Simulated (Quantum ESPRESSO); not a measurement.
# Li2CrO3: parallel moments in the primitive cell, part 2 of 2

Does Li2CrO3 keep a moment from a parallel start?

Quantum ESPRESSO 7.5; PBE; plane waves with GBRV 1.5 PBE potentials, no spin-orbit coupling.

So far, absolute magnetization (μB): step 2 (run 1 (ferro +)) 2.22.

## Step 5: The lowest state again, with its states saved

The input, pw.in:

```
&CONTROL
  calculation = 'scf'
  prefix = 'pwscf'
  outdir = './tmp'
  pseudo_dir = './pseudo'
  disk_io = 'low'
/
&SYSTEM
  ibrav = 0
  celldm(1) = 8
  nat = 6
  ntyp = 3
  ecutwfc = 40
  ecutrho = 280
  nbnd = 34
  occupations = 'smearing'
  smearing = 'mv'
  degauss = 0.00734986
  nspin = 2
  starting_magnetization(1) = 0
  starting_magnetization(2) = 0.2143
  starting_magnetization(3) = 0
/
&ELECTRONS
  conv_thr = 1.2d-08
  electron_maxstep = 150
  mixing_beta = 0.3
  mixing_mode = 'local-TF'
/
ATOMIC_SPECIES
Li      6.9400 li_pbe_v1.4.uspp.F.UPF
Cr     51.9961 cr_pbe_v1.5.uspp.F.UPF
O      15.9990 o_pbe_v1.2.uspp.F.UPF
CELL_PARAMETERS alat
   0.4653308852432   -1.1167690857124    0.0000000000000
   0.4653308852432    1.1167690857124    0.0000000000000
   0.0000000000000    0.0000000000000    0.7000929790000
ATOMIC_POSITIONS crystal
Li      0.6540020000    0.3459980000    0.5000000000
Li      0.3459980000    0.6540020000    0.5000000000
Cr      0.0000000000    0.0000000000    0.0000000000
O       0.1351710000    0.8648290000    0.5000000000
O       0.8648290000    0.1351710000    0.5000000000
O       0.5000000000    0.5000000000    0.0000000000
K_POINTS automatic
8 8 8 0 0 0
```

Launch:

```sh
OMP_NUM_THREADS=1 mpirun -n 2 pw.x -nk 2 -in pw.in > pw.out
```

Output:

```text
     [... lines left out ...]
Program PWSCF v.7.5 starts
     [... lines left out ...]
     number of atoms/cell      =            6
     [... lines left out ...]
     number of electrons       =        38.00
     number of Kohn-Sham states=           34
     kinetic-energy cutoff     =      40.0000  Ry
     charge density cutoff     =     280.0000  Ry
     scf convergence threshold =      1.2E-08
     [... lines left out ...]
      8 Sym. Ops., with inversion, found
     [... lines left out ...]
     number of k points=   105  Marzari-Vanderbilt smearing, width (Ry)=  0.0073
     [... lines left out ...]
     iteration # 13     ecut=    40.00 Ry     beta= 0.30
     [... lines left out ...]
     Magnetic moment per site  (integrated on atomic sphere of radius R)
     atom   1 (R=0.193)  charge=  2.1624  magn=  0.0003
     atom   2 (R=0.193)  charge=  2.1624  magn=  0.0003
     atom   3 (R=0.191)  charge= 10.7407  magn=  1.7355
     atom   4 (R=0.191)  charge=  5.3973  magn= -0.0138
     atom   5 (R=0.191)  charge=  5.3973  magn= -0.0138
     atom   6 (R=0.191)  charge=  5.3877  magn= -0.0470
     [... lines left out ...]
     the Fermi energy is     7.2570 ev
!    total energy              =    -301.78172368 Ry
     estimated scf accuracy    <          1.6E-09 Ry
     smearing contrib. (-TS)   =       0.00008401 Ry
     [... lines left out ...]
     total magnetization       =     2.00 Bohr mag/cell
     absolute magnetization    =     2.22 Bohr mag/cell
     convergence has been achieved in  13 iterations
```

It took 1.7 min on 2 MPI ranks of Arm Neoverse V2, shared host; peak memory 0.36 GiB; 3.4 min of CPU time.

Read from the output:

- smearing term TS: -0.001143 eV
- magnetization: 2 μB
- absolute magnetization: 2.218 μB
- final state: ferromagnetic
- largest moment: 1.736 μB

## Step 6: Projections on atomic orbitals

projwfc.x projects the saved states on orthogonalised atomic orbitals of the pseudopotential files.

Output:

```text
[banner, memory and clock lines left out]
Program PROJWFC v.7.5 starts

     [... lines left out ...]
     IMPORTANT: XC functional enforced from input :
     Exchange-correlation= PBE
                           (   1   4   3   4   0   0   0)
     Any further DFT definition will be discarded
     Please, verify this is what you really want

     G-vector sticks info

     Check: negative core charge=   -0.000006

     negative rho (up, down):  1.166E-05 2.618E-03

     Gaussian broadening (read from input): ngauss,degauss=   0    0.010000

     Calling projwave ....

  Problem Sizes
  natomwfc =           32
  nbnd     =           34
  nkstot   =          210
  npwx     =         1617
  nkb      =           75

     Atomic states used for projection
     (read from pseudopotential files):

     state #   1: atom   1 (Li ), wfc  1 (l=0 m= 1)
     state #   2: atom   1 (Li ), wfc  2 (l=0 m= 1)
     state #   3: atom   1 (Li ), wfc  3 (l=1 m= 1)
     state #   4: atom   1 (Li ), wfc  3 (l=1 m= 2)
     state #   5: atom   1 (Li ), wfc  3 (l=1 m= 3)
     state #   6: atom   2 (Li ), wfc  1 (l=0 m= 1)
     state #   7: atom   2 (Li ), wfc  2 (l=0 m= 1)
     state #   8: atom   2 (Li ), wfc  3 (l=1 m= 1)
     state #   9: atom   2 (Li ), wfc  3 (l=1 m= 2)
     state #  10: atom   2 (Li ), wfc  3 (l=1 m= 3)
     state #  11: atom   3 (Cr ), wfc  1 (l=0 m= 1)
     state #  12: atom   3 (Cr ), wfc  2 (l=1 m= 1)
     state #  13: atom   3 (Cr ), wfc  2 (l=1 m= 2)
     state #  14: atom   3 (Cr ), wfc  2 (l=1 m= 3)
     state #  15: atom   3 (Cr ), wfc  3 (l=0 m= 1)
     state #  16: atom   3 (Cr ), wfc  4 (l=2 m= 1)
     state #  17: atom   3 (Cr ), wfc  4 (l=2 m= 2)
     state #  18: atom   3 (Cr ), wfc  4 (l=2 m= 3)
     state #  19: atom   3 (Cr ), wfc  4 (l=2 m= 4)
     state #  20: atom   3 (Cr ), wfc  4 (l=2 m= 5)
     state #  21: atom   4 (O  ), wfc  1 (l=0 m= 1)
     state #  22: atom   4 (O  ), wfc  2 (l=1 m= 1)
     state #  23: atom   4 (O  ), wfc  2 (l=1 m= 2)
     state #  24: atom   4 (O  ), wfc  2 (l=1 m= 3)
     state #  25: atom   5 (O  ), wfc  1 (l=0 m= 1)
     state #  26: atom   5 (O  ), wfc  2 (l=1 m= 1)
     state #  27: atom   5 (O  ), wfc  2 (l=1 m= 2)
     state #  28: atom   5 (O  ), wfc  2 (l=1 m= 3)
     state #  29: atom   6 (O  ), wfc  1 (l=0 m= 1)
     state #  30: atom   6 (O  ), wfc  2 (l=1 m= 1)
     state #  31: atom   6 (O  ), wfc  2 (l=1 m= 2)
     state #  32: atom   6 (O  ), wfc  2 (l=1 m= 3)

 [... projections of the bands left out ...]

Lowdin Charges:

     Atom #   1: total charge =   2.9739, s =  2.1593, p =  0.8147, d =  0.0000,
                 spin up      =   1.4866, s =  1.0796,
                 spin up      =   1.4866, p =  0.4070, pz=  0.1084, px=  0.1537, py=  0.1449,
                 spin up      =   1.4866, d =  0.0000, dz2=  0.0000, dxz=  0.0000, dyz=  0.0000, dx2-y2=  0.0000, dxy=  0.0000,
                 spin down    =   1.4873, s =  1.0797,
                 spin down    =   1.4873, p =  0.4077, pz=  0.1094, px=  0.1531, py=  0.1452,
                 spin down    =   1.4873, d =  0.0000, dz2=  0.0000, dxz=  0.0000, dyz=  0.0000, dx2-y2=  0.0000, dxy=  0.0000,
                 polarization =  -0.0007, s = -0.0001, p = -0.0007, d =  0.0000,
     Atom #   2: total charge =   2.9739, s =  2.1593, p =  0.8147, d =  0.0000,
                 spin up      =   1.4866, s =  1.0796,
                 spin up      =   1.4866, p =  0.4070, pz=  0.1084, px=  0.1537, py=  0.1449,
                 spin up      =   1.4866, d =  0.0000, dz2=  0.0000, dxz=  0.0000, dyz=  0.0000, dx2-y2=  0.0000, dxy=  0.0000,
                 spin down    =   1.4873, s =  1.0797,
                 spin down    =   1.4873, p =  0.4077, pz=  0.1094, px=  0.1531, py=  0.1452,
                 spin down    =   1.4873, d =  0.0000, dz2=  0.0000, dxz=  0.0000, dyz=  0.0000, dx2-y2=  0.0000, dxy=  0.0000,
                 polarization =  -0.0007, s = -0.0001, p = -0.0007, d =  0.0000,
     Atom #   3: total charge =  12.3482, s =  2.2709, p =  5.9881, d =  4.0892,
                 spin up      =   7.2273, s =  1.1436,
                 spin up      =   7.2273, p =  2.9943, pz=  0.9984, px=  0.9977, py=  0.9982,
                 spin up      =   7.2273, d =  3.0893, dz2=  0.7828, dxz=  0.6557, dyz=  0.3910, dx2-y2=  0.5703, dxy=  0.6896,
                 spin down    =   5.1210, s =  1.1272,
                 spin down    =   5.1210, p =  2.9938, pz=  0.9980, px=  0.9977, py=  0.9981,
                 spin down    =   5.1210, d =  0.9999, dz2=  0.1669, dxz=  0.1552, dyz=  0.3125, dx2-y2=  0.2277, dxy=  0.1377,
                 polarization =   2.1063, s =  0.0164, p =  0.0004, d =  2.0895,
     Atom #   4: total charge =   6.5398, s =  1.6576, p =  4.8821, d =  0.0000,
                 spin up      =   3.2573, s =  0.8291,
                 spin up      =   3.2573, p =  2.4282, pz=  0.7847, px=  0.8321, py=  0.8113,
                 spin up      =   3.2573, d =  0.0000, dz2=  0.0000, dxz=  0.0000, dyz=  0.0000, dx2-y2=  0.0000, dxy=  0.0000,
                 spin down    =   3.2825, s =  0.8286,
                 spin down    =   3.2825, p =  2.4540, pz=  0.8054, px=  0.8333, py=  0.8153,
                 spin down    =   3.2825, d =  0.0000, dz2=  0.0000, dxz=  0.0000, dyz=  0.0000, dx2-y2=  0.0000, dxy=  0.0000,
                 polarization =  -0.0252, s =  0.0005, p = -0.0258, d =  0.0000,
     Atom #   5: total charge =   6.5398, s =  1.6576, p =  4.8821, d =  0.0000,
                 spin up      =   3.2573, s =  0.8291,
                 spin up      =   3.2573, p =  2.4282, pz=  0.7847, px=  0.8321, py=  0.8113,
                 spin up      =   3.2573, d =  0.0000, dz2=  0.0000, dxz=  0.0000, dyz=  0.0000, dx2-y2=  0.0000, dxy=  0.0000,
                 spin down    =   3.2825, s =  0.8286,
                 spin down    =   3.2825, p =  2.4540, pz=  0.8054, px=  0.8333, py=  0.8153,
                 spin down    =   3.2825, d =  0.0000, dz2=  0.0000, dxz=  0.0000, dyz=  0.0000, dx2-y2=  0.0000, dxy=  0.0000,
                 polarization =  -0.0252, s =  0.0005, p = -0.0258, d =  0.0000,
     Atom #   6: total charge =   6.5293, s =  1.6508, p =  4.8785, d =  0.0000,
                 spin up      =   3.2335, s =  0.8245,
                 spin up      =   3.2335, p =  2.4090, pz=  0.8287, px=  0.7448, py=  0.8355,
                 spin up      =   3.2335, d =  0.0000, dz2=  0.0000, dxz=  0.0000, dyz=  0.0000, dx2-y2=  0.0000, dxy=  0.0000,
                 spin down    =   3.2958, s =  0.8263,
                 spin down    =   3.2958, p =  2.4695, pz=  0.8468, px=  0.7891, py=  0.8337,
                 spin down    =   3.2958, d =  0.0000, dz2=  0.0000, dxz=  0.0000, dyz=  0.0000, dx2-y2=  0.0000, dxy=  0.0000,
                 polarization =  -0.0623, s = -0.0017, p = -0.0605, d =  0.0000,
     Spilling Parameter:   0.0025
```

It took 2.5 s on 2 MPI ranks; peak memory 0.14 GiB.

| atom | moment in the sphere (μB) | Löwdin moment (μB) | Löwdin charge (e) |
| --- | --- | --- | --- |
| Li1 | 0.000 | -0.001 | 2.974 |
| Li2 | 0.000 | -0.001 | 2.974 |
| Cr3 | 1.736 | 2.106 | 12.348 |
| O4 | -0.014 | -0.025 | 6.540 |
| O5 | -0.014 | -0.025 | 6.540 |
| O6 | -0.047 | -0.062 | 6.529 |

## Step 7: Summary of results

* state found: ferromagnetic (from ferro +)
* largest site moment: 1.74 μB
* state without moments: 657 meV a seeded atom higher

The largest moment reads 1.74 μB in the sphere and 2.11 μB by Löwdin projection; a site moment hangs on how space is shared out. No opposed start was run, so this says nothing of the order that the crystal takes. The smearing is not Fermi–Dirac, so its width is no temperature. No Hubbard term acts here. In such compounds local and semilocal functionals without one often delocalise the d electrons, and can shrink or lose moments and miss the size, sign and order of the couplings.

[Logs and program files are shortened in this print: banners, set-up blocks, solver, clock and traceback lines can be left out without a mark of their own.]

[Logs are printed without paths, hosts, clocks, repeated set-up lines and the standing remarks that a program may print on its own settings, such as how far it seeks lower states.]

[Hosts, paths, dates, database ids (printed as entryN), source tags and the programs' standing remarks are cut or masked in the printed files.]

[Where a cell is said to come from a database of computed structures, the database is the Materials Project.]
